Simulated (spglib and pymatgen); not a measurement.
Space group P-42₁m (No. 113); a = 7.349 Å, b = 7.349 Å, c = 4.801 Å, α = 90.00°, β = 90.00°, γ = 90.00°

```
atom  site  symmetry       x       y       z
----  ----  --------  ------  ------  ------
Y       4e       ..m  0.1590  0.3410  0.5075
Be      4e       ..m  0.1367  0.6367  0.0402
Si      2a      -4..  0.0000  0.0000  0.0000
O       8f         1  0.1629  0.0817  0.8012
O       4e       ..m  0.3587  0.1413  0.2911
O       2c      2.mm  0.0000  0.5000  0.1814
```

Question: Which lines does a powder of this crystal give with neutron radiation (λ = 1.5401 Å)?

Answer: Simulated powder pattern, neutron, λ = 1.5401 Å (kinematic, ideal powder, no thermal factors, coherent scattering alone; the 30 strongest lines at most, above 1 %, up to 2θ = 90°):

| 2θ (°) | d (Å) | I/Imax (%) | hkl |
|---|---|---|---|
| 27.10 | 3.287 | 22 | (210) |
| 30.60 | 2.918 | 16 | (201) |
| 32.99 | 2.712 | 100 | (211) |
| 39.38 | 2.285 | 40 | (221) |
| 39.44 | 2.282 | 20 | (102) |
| 41.33 | 2.182 | 39 | (301) |
| 41.38 | 2.179 | 14 | (112) |
| 46.81 | 1.939 | 16 | (212) |
| 48.46 | 1.876 | 12 | (321) |
| 49.56 | 1.837 | 36 | (400) |
| 51.19 | 1.782 | 13 | (410) |
| 52.79 | 1.732 | 32 | (330) |
| 54.92 | 1.670 | 68 | (312) |
| 55.88 | 1.643 | 13 | (420) |
| 59.42 | 1.554 | 13 | (322) |
| 64.71 | 1.439 | 37 | (213) |
| 68.70 | 1.365 | 21 | (520) |
| 68.82 | 1.363 | 28 | (223) |
| 70.16 | 1.340 | 15 | (303) |
| 71.49 | 1.318 | 24 | (313) |
| 71.83 | 1.313 | 51 | (521) |
| 72.70 | 1.299 | 31 | (440) |
| 75.43 | 1.259 | 21 | (323) |
| 75.80 | 1.254 | 13 | (432)+(502) |
| 77.90 | 1.225 | 19 | (600) |
| 80.58 | 1.191 | 39 | (413) |
| 80.94 | 1.186 | 27 | (522) |
| 82.17 | 1.172 | 21 | (611) |
| 85.97 | 1.129 | 13 | (621) |
| 87.23 | 1.116 | 14 | (541) |

The structure is the DFT-relaxed one (GGA, GGA+U or r2SCAN) of Materials Project entry mp-6655. Analysis: spglib and pymatgen, 0.01 Å.
